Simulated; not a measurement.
Input and output of a self-consistent single point for Cr (Im-3m, 2 atoms in the cell) (unnamed code)

Computed with PBE (plane waves, PAW; the unnamed code).

Input as run:

Input for the unnamed code:
```yaml
crystal:
  lattice:
    - [2.871360, 0.000000, 0.000000]
    - [0.000000, 2.871360, 0.000000]
    - [0.000000, 0.000000, 2.871360]
  atoms:
    - { symbol: Cr, position_ang: [0.000000, 0.000000, 0.000000], spin: 1.5 }
    - { symbol: Cr, position_ang: [1.435680, 1.435680, 1.435680], spin: -1.5 }
basis:
  ecutwfc: 420.0
kpoints:
  mp_grid: { grid: [11, 11, 11] }
hamiltonian:
  xc: pbe
  pseudopotentials: { kind: paw }
magnetization:
  spin_polarized: true
scf:
  occupations: { method: fermi_dirac, width: 0.1 }
output:
  forces: true
  eigenvalues: true
  stress: true
```

Output (repeated stretches shortened):

```
WARN dft: RAYON_NUM_THREADS=1 ignored (pool sized by the plan → 1); use --threads N
Pseudopotentials: kind: paw
Pseudopotential: Cr, paw, valence charge 14
Crystal: 2 atoms, lattice volume = 23.674 Å³
Basis set: ecut = 420 eV, 461 PW (Γ), exchange–correlation on 40×40×40 points (8 copies of the dense FFT grid, shifted against one another)
Bands: 20, of which v1, the nominal top of the filled ones, is band 14 counted from 1 (13 counted from 0)
Symmetry: 48 space group operations
Space group: Pm-3m (ITA 221), of the structure as read, at distance tolerance 2.9e-5 Å
Magnetic group: BNS 221.97 (UNI 1599), of the structure as read, at distance tolerance 2.9e-5 Å
k-points: 56 of 1331
Initial density: superposition of atomic densities (chi_scale 0.1, normalization cell)
Starting moments: Σ|m| = 3 μB on 2 of 2 sites
Starting magnetic order: antiferromagnet; a translation exchanges its spin sublattices: spin-degenerate at every k-point
Initial wavefunctions: pseudopotential atomic-orbital guess
Eigensolver: davidson
Functional: x = pbe(κ = 0.804, μ = 0.2195149727645171), c = pbe(β = 0.06672455060314922)
spin-down is spin-up translated by (0.5, 0.5, 0.5) …
SCF iter   1: F=—  HF=-6760.729607 eV  |F-HF|=—  |Δ(HF+E_count)|=         —  Δρ=1.52e-1 (↑1.52e-1 ↓1.52e-1)  dr2=1.12e1  dr2_m=1.87e0  M=0.000 μB ∫|m|=0.584 μB  β_m=0.30  ethr=3.10e-3  ⟨swp⟩=3.6  Hψ=3815  notcnv=0
Mixer restart at iter 1: flushing history
all-band conjugate gradients solve this SCF's bands
preconditioner: auto → none
SCF iter   2: F=—  HF=-6756.888351 eV  |F-HF|=—  |Δ(HF+E_count)|=    3.84e0  Δρ=8.29e-2 (↑8.29e-2 ↓8.29e-2)  dr2=3.49e0  dr2_m=5.71e-1  M=0.000 μB ∫|m|=0.853 μB  β_m=0.46  ethr=3.10e-3  ⟨swp⟩=2.0  Hψ=2576  notcnv=0
SCF iter   3: F=—  HF=-6755.490489 eV  |F-HF|=—  |Δ(HF+E_count)|=    1.40e0  Δρ=2.17e-2 (↑2.17e-2 ↓2.17e-2)  dr2=5.18e-2  dr2_m=6.21e-2  M=0.000 μB ∫|m|=1.547 μB  β_m=0.61  ethr=3.10e-3  ⟨swp⟩=2.2  Hψ=2311  notcnv=0
SCF iter   4: F=—  HF=-6755.509160 eV  |F-HF|=—  |Δ(HF+E_count)|=   1.87e-2  Δρ=1.68e-2 (↑1.68e-2 ↓1.68e-2)  dr2=3.28e-2  dr2_m=4.67e-2  M=0.000 μB ∫|m|=1.817 μB  β_m=0.76  ethr=1.85e-4  ⟨swp⟩=3.0  Hψ=2663  notcnv=0
SCF iter   5: F=—  HF=-6755.512557 eV  |F-HF|=—  |Δ(HF+E_count)|=   3.40e-3  Δρ=6.97e-3 (↑6.97e-3 ↓6.97e-3)  dr2=1.01e-3  dr2_m=1.01e-2  M=0.000 μB ∫|m|=1.950 μB  β_m=0.84  ethr=1.17e-4  ⟨swp⟩=2.1  Hψ=1935  notcnv=0
SCF iter   6: F=—  HF=-6755.512253 eV  |F-HF|=—  |Δ(HF+E_count)|=   3.04e-4  Δρ=3.68e-3 (↑3.68e-3 ↓3.68e-3)  dr2=4.82e-6  dr2_m=2.94e-3  M=0.000 μB ∫|m|=2.037 μB  β_m=0.92  ethr=3.62e-6  ⟨swp⟩=2.1  Hψ=1772  notcnv=0
SCF iter   7: F=—  HF=-6755.512148 eV  |F-HF|=—  |Δ(HF+E_count)|=   1.05e-4  Δρ=1.03e-3 (↑1.03e-3 ↓1.03e-3)  dr2=6.07e-6  dr2_m=2.29e-4  M=0.000 μB ∫|m|=2.125 μB  β_m=0.96  ethr=1.72e-8  ⟨swp⟩=3.0  Hψ=2365  notcnv=0
SCF iter   8: F=—  HF=-6755.512122 eV  |F-HF|=—  |Δ(HF+E_count)|=   2.61e-5  Δρ=7.51e-5 (↑7.51e-5 ↓7.51e-5)  dr2=5.88e-7  dr2_m=1.00e-6  M=0.000 μB ∫|m|=2.152 μB  β_m=0.98  ethr=1.72e-8  ⟨swp⟩=2.9  Hψ=2116  notcnv=0
SCF iter   9: F=—  HF=-6755.512109 eV  |F-HF|=—  |Δ(HF+E_count)|=   1.27e-5  Δρ=1.51e-5 (↑1.51e-5 ↓1.51e-5)  dr2=5.18e-8  dr2_m=3.16e-8  M=0.000 μB ∫|m|=2.148 μB  β_m=0.97  ethr=2.10e-9  ⟨swp⟩=2.1  Hψ=1803  notcnv=0
SCF iter  10: F=-6755.512109 eV  HF=-6755.512109 eV  |F-HF|=3.17e-10  |Δ(HF+E_count)|=   1.00e-8  Δρ=1.11e-6 (↑1.11e-6 ↓1.11e-6)  dr2=4.54e-10  dr2_m=1.35e-10  M=0.000 μB ∫|m|=2.148 μB  ethr=1.85e-10  ⟨swp⟩=1.6  Hψ=3804  notcnv=0
SCF 1 converged in 10 iterations: F = -6755.512109 eV  dr2 = 4.54e-10
SCF converged after 10 iterations
Magnetization: 0.0000 μB (14.0000 up, 14.0000 down)
Absolute magnetization: 2.1483 μB (∫|ρ↑−ρ↓|, with the PAW one-centre terms)
Spin contamination: 0.4364 ħ² per cell (⟨S²⟩ above its minimum at these occupations)
Per-site moments (μB) at R_I (Å): [(1.0024715639394666, 1.0257516651568253), (-1.0024715639394666, 1.0257516651568253)]
Free energy (F): -6755.512109 eV
Harris-Foulkes:  -6755.512109 eV  (|F-HF|=3.17e-10)
Internal energy: -6755.485304 eV  (E = F + TS)
E sigma→0 (E₀):  -6755.498707 eV
Entropy (-TS):   -0.026805 eV (-13.403 meV/atom)
Fermi energy:    18.880345 eV
--- Per-component energies (eV) ---
  E_band       = -301.814974
  E_kinetic    = 685.994189
  E_local      = -2394.353820  (includes V_loc(G=0)·N_el)
  E_nonlocal   = 157.398495
  E_hartree    = 1042.635468
  E_xc         = -280.135590
  E_vxc        = -357.399358  (∫ρ·V_xc dr)
  E_paw        = -2389.932506  (= ΣΔE_a)
  E_vpaw       = -478.727504  (= ΣTr[D̂ρ^β])
  E_aug_tail   = 0.000715  (compensation charges beyond the density's cutoff)
  E_ewald      = -3577.092253
  E_smearing   = -0.026805  (= −TS)
  E_closure    = -0.000000  (closes the sum)
  Σ components = -6755.512109   (vs F -6755.512109, Δ=0.00e0)
--- Forces (eV/Å), atoms counted from 1 ---
  atom   1  Cr    -0.00000000     0.00000000     0.00000000
  atom   2  Cr     0.00000000    -0.00000000     0.00000000
  max |Σ_I F_I| component: 4.35e-28 eV/Å
--- Stress (GPa, compression-positive) ---
       -1.416268       0.000000       0.000000
       -0.000000      -1.416268       0.000000
        0.000000       0.000000      -1.416268
  P = ⅓ Tr σ = -1.4163 GPa (-14.163 kbar)
  The stress holds the Pulay correction. Without it, at fixed plane waves, as pw.x and ABINIT print it: P = -1.5088 GPa
--- Band table (eV; the first three rows and the last of 112) ---
  k-point 0 ↑: bands = ["-53.2812", "-52.1566", "-24.6051", "-24.6051", "-24.6051", "-23.3894", "-23.3894", "-23.3894", "11.0936", "14.7378", "14.7378", "18.0092", "18.0092", "18.0092", "20.1257", "20.1257", "21.4718", "21.4718", "21.4718", "29.2631"]
  k-point 1 ↑: bands = ["-53.2783", "-52.1573", "-24.6117", "-24.5987", "-24.5987", "-23.4082", "-23.3944", "-23.3944", "11.2713", "14.8292", "14.8359", "17.9973", "17.9973", "18.0658", "20.0021", "20.1727", "21.2441", "21.2441", "21.4020", "28.4160"]
  k-point 2 ↑: bands = ["-53.2705", "-52.1593", "-24.6291", "-24.5812", "-24.5812", "-23.4588", "-23.4081", "-23.4081", "11.7876", "15.0932", "15.0989", "17.9742", "17.9742", "18.2306", "19.6452", "20.3040", "20.6931", "20.6931", "21.2019", "26.6266"]
  k-point 55 ↓: bands = ["-53.2155", "-52.1365", "-24.6649", "-24.6557", "-24.6557", "-23.5918", "-23.5918", "-23.5818", "16.2129", "16.3264", "16.3264", "17.0138", "17.0186", "17.0186", "20.0725", "20.0725", "20.8936", "20.8936", "27.2205", "28.2414"]
```

The run converged in 10 iterations.

The starting cell has typed, rounded lattice constants, without a prior relaxation at this level. Its lattice was rescaled by up to half a per cent. The magnetic order is the one reached from the typed start; others were not searched systematically. The unnamed code's pressure includes its estimate of the finite-basis (Pulay) stress.
